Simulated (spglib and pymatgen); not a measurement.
Space group Amm2 (No. 38); a = 4.2830 Å, b = 4.3319 Å, c = 16.3138 Å, α = β = γ = 90.00°

```json
[
 {"atom": "Pr", "site": "2b", "symmetry": "mm2", "x": "0.5000", "y": "0.5000", "z": "0.3954"},
 {"atom": "Pr", "site": "2a", "symmetry": "mm2", "x": "0.0000", "y": "0.0000", "z": "0.1020"},
 {"atom": "Fe", "site": "2b", "symmetry": "mm2", "x": "0.5000", "y": "0.5000", "z": "0.1949"},
 {"atom": "Ge", "site": "2b", "symmetry": "mm2", "x": "0.5000", "y": "0.5000", "z": "0.0498"},
 {"atom": "Ge", "site": "2a", "symmetry": "mm2", "x": "0.0000", "y": "0.0000", "z": "0.4501"},
 {"atom": "Ge", "site": "2b", "symmetry": "mm2", "x": "0.5000", "y": "0.5000", "z": "0.7527"},
 {"atom": "Ge", "site": "2a", "symmetry": "mm2", "x": "0.0000", "y": "0.0000", "z": "0.7502"}
]
```

In the conventional cell, repeated periodically, the Ge atom at (0.5000, 0.5000, 0.0498) of the first cell is replaced by Sc; no atom relaxes.

Q: Give the symmetry of the changed crystal and its independent sites.

A: Orthorhombic, point group mm2 (order 4, from 4), Pearson symbol oP14. Sites in one of the equivalent settings:

Space group Pmm2 (No. 25); a = 4.2830 Å, b = 4.3319 Å, c = 16.3138 Å, α = β = γ = 90.00°

```json
[
 {"atom": "Pr", "site": "1d", "symmetry": "mm2", "x": "0.5000", "y": "0.5000", "z": "0.3954"},
 {"atom": "Pr", "site": "1a", "symmetry": "mm2", "x": "0.0000", "y": "0.0000", "z": "0.1021"},
 {"atom": "Fe", "site": "1d", "symmetry": "mm2", "x": "0.5000", "y": "0.5000", "z": "0.1949"},
 {"atom": "Sc", "site": "1d", "symmetry": "mm2", "x": "0.5000", "y": "0.5000", "z": "0.0498"},
 {"atom": "Ge", "site": "1a", "symmetry": "mm2", "x": "0.0000", "y": "0.0000", "z": "0.4501"},
 {"atom": "Ge", "site": "1c", "symmetry": "mm2", "x": "0.5000", "y": "0.0000", "z": "0.2527"},
 {"atom": "Ge", "site": "1b", "symmetry": "mm2", "x": "0.0000", "y": "0.5000", "z": "0.2502"},
 {"atom": "Pr", "site": "1c", "symmetry": "mm2", "x": "0.5000", "y": "0.0000", "z": "0.8954"},
 {"atom": "Pr", "site": "1b", "symmetry": "mm2", "x": "0.0000", "y": "0.5000", "z": "0.6020"},
 {"atom": "Fe", "site": "1c", "symmetry": "mm2", "x": "0.5000", "y": "0.0000", "z": "0.6949"},
 {"atom": "Ge", "site": "1c", "symmetry": "mm2", "x": "0.5000", "y": "0.0000", "z": "0.5498"},
 {"atom": "Ge", "site": "1b", "symmetry": "mm2", "x": "0.0000", "y": "0.5000", "z": "0.9501"},
 {"atom": "Ge", "site": "1d", "symmetry": "mm2", "x": "0.5000", "y": "0.5000", "z": "0.7527"},
 {"atom": "Ge", "site": "1a", "symmetry": "mm2", "x": "0.0000", "y": "0.0000", "z": "0.7502"}
]
```

Structure: Materials Project mp-1219958, relaxed with DFT. (spglib and pymatgen; tolerance 0.01 Å.)
